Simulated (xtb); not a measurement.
xtb input (GFN2-xTB):

```bash
xtb mol.xyz --gfn 2 --ohess tight --chrg -1 --uhf 0
```
mol.xyz:
```
4

Si    -0.02007450    -0.02924284     0.47301456
Cl    -0.02457804     1.89599338    -0.12586662
Cl     1.68028075    -0.88204866    -0.13215069
Cl    -1.63967963    -0.98309653    -0.29771966
```

End of the output:

```
optimized geometry written to: xtbopt.xyz

           -------------------------------------------------
          | TOTAL ENERGY              -15.712779765894 Eh   |
          | TOTAL ENTHALPY            -15.702752962387 Eh   |
          | TOTAL FREE ENERGY         -15.740431650740 Eh   |
          | GRADIENT NORM               0.000033405447 Eh/α |
          | HOMO-LUMO GAP               4.073795626559 eV   |
           -------------------------------------------------

------------------------------------------------------------------------
------------------------------------------------------------------------
 total:
 SCF:
 ANC optimizer:
 analytical hessian:
```

It need not be the lowest isomer of its formula. Whether it binds its extra electron was not tested at this geometry.
